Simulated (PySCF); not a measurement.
C4H5BO2, SMILES C1OB(C=C)C1=O. The structure is a stationary point at PBE0-D3(BJ)/def2-SVP. This is a generated structure with no PubChem entry under its InChIKey; it may be hypothetical. One conformer was computed; it need not be the lowest.

Give the equilibrium geometry at PBE0-D3(BJ)/def2-SVP (PySCF confirms it by a frequency run) as Cartesian coordinates in Å, and its point group. (The exact figures need the calculation; the answer reports its results.)

This is not unique; one that fits is point group Cs.
```xyz
12

C     -0.5205    -2.5373     0.0000
C      0.6021    -1.7988     0.0000
B      0.4816    -0.2708     0.0000
O      1.4539     0.6918     0.0000
C      0.5547     1.8276     0.0000
C     -0.6677     0.8810     0.0000
O     -1.8470     1.0851     0.0000
H     -1.5070    -2.0601     0.0000
H     -0.5082    -3.6327     0.0000
H      1.5772    -2.3000     0.0000
H      0.6815     2.4484    -0.9023
H      0.6815     2.4484     0.9023
```
Charge 0, spin multiplicity 1.
